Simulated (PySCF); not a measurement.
Gas-phase reaction: HBO2 + 2 BF(OH)2 = BF2OH + 2 H2O2 + B2O

Computed with PySCF (xtb for GFN2) and rigid-rotor harmonic-oscillator thermochemistry at 1 bar. S°(298 K) at PBE0/def2-TZVP differs from the NASA 1993 table for H2O2 (-8 J/mol/K), B2O (+19 J/mol/K); whether the harmonic model or the table's entry is off was not settled. † marks an energy on the PBE0/def2-TZVP geometry and frequencies; other levels use their own. MP2 freezes the core. All species are closed-shell singlets. B3LYP is the form with VWN-RPA correlation. No R ln 2 is added for the mirror-image form of H2O2. BF(OH)2, BF2OH: computed as isolated molecules; such fragments, hydroxides, amides, oligomers or adducts are transient or little studied in the gas. MP2 isn't extrapolated to the basis-set limit; its ΔH°(298 K) is 1577.4 kJ in def2-SVP and 1531.8 kJ in def2-TZVPP. The harmonic model lacks anharmonicity and excited electronic states, which grow with temperature; levels with a mode under 35 cm⁻¹ are left out. Strong static correlation: B2O. Internal rotation in BF(OH)2, BF2OH, H2O2 is treated as a harmonic vibration of one conformer, which makes the entropy rough. Soft modes under 120 cm⁻¹ make the harmonic entropy rough for B2O. Warning, point group unlike the PBE0 one: H2O2 (GFN2-xTB).

ΔH° and ΔS° at 298 K: B3LYP/def2-TZVP† 1458 kJ, 179 J/K; GFN2-xTB 1397 kJ, 160 J/K; MP2/def2-SVP† 1577 kJ, 179 J/K; PBE/def2-SVP 1491 kJ, 162 J/K; PBE/def2-TZVP† 1448 kJ, 179 J/K.

Problem. With the heat capacities included, give log10 K (1 bar) at 500, 800, 1000, 1600, 2000 K from B3LYP/def2-TZVP†, GFN2-xTB, MP2/def2-SVP†, PBE/def2-SVP, PBE/def2-TZVP†.

Solution. 
| T (K) | B3LYP/def2-TZVP† | GFN2-xTB | MP2/def2-SVP† | PBE/def2-SVP | PBE/def2-TZVP† |
|---|---|---|---|---|---|
| 500 | -142.9 | -137.6 | -155.4 | -147.3 | -141.9 |
| 800 | -85.8 | -82.9 | -93.6 | -88.8 | -85.2 |
| 1000 | -66.8 | -64.7 | -73.0 | -69.4 | -66.3 |
| 1600 | -38.3 | -37.5 | -42.2 | -40.2 | -38.0 |
| 2000 | -28.9 | -28.5 | -32.0 | -30.6 | -28.6 |
